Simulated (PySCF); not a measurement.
Gas-phase reaction: SiH₄ + 2 Cl₂ → SiH₂Cl₂ + 2 HCl

Method: PySCF energies plus ideal-gas RRHO corrections (1 bar). 'Table' is the NASA 1993 thermochemical table (part measured, part estimated). † marks an energy on the PBE0/def2-TZVP geometry and frequencies; other levels use their own. CCSD(T) freezes the core. 6-31G* has spherical d functions here. All species are closed-shell singlets. B3LYP is the form with VWN-RPA correlation. CCSD(T) isn't extrapolated to the basis-set limit; its ΔH°(298 K) is -544.6 kJ in def2-SVP and -537.1 kJ in def2-TZVPP. The harmonic model lacks anharmonicity and excited electronic states, which grow with temperature; levels with a mode under 35 cm⁻¹ are left out. The table's entry may be an old estimate for SiH₂Cl₂ (not checked at source).

```csv
level,"ΔH°(298 K), kJ",minus table,"ΔG°(2000 K), kJ"
table,-539.4,-,-566.4
B3LYP/6-31G*,-492.9,46.5,-519.0
B3LYP/def2-TZVP†,-498.7,40.7,-527.8
CCSD(T)/def2-TZVPP†,-537.1,2.3,-566.2
HF/6-31G*,-551.1,-11.7,-579.0
r2SCAN/def2-TZVP†,-529.4,10.0,-558.5
LDA/def2-TZVP†,-503.2,36.2,-532.3
```
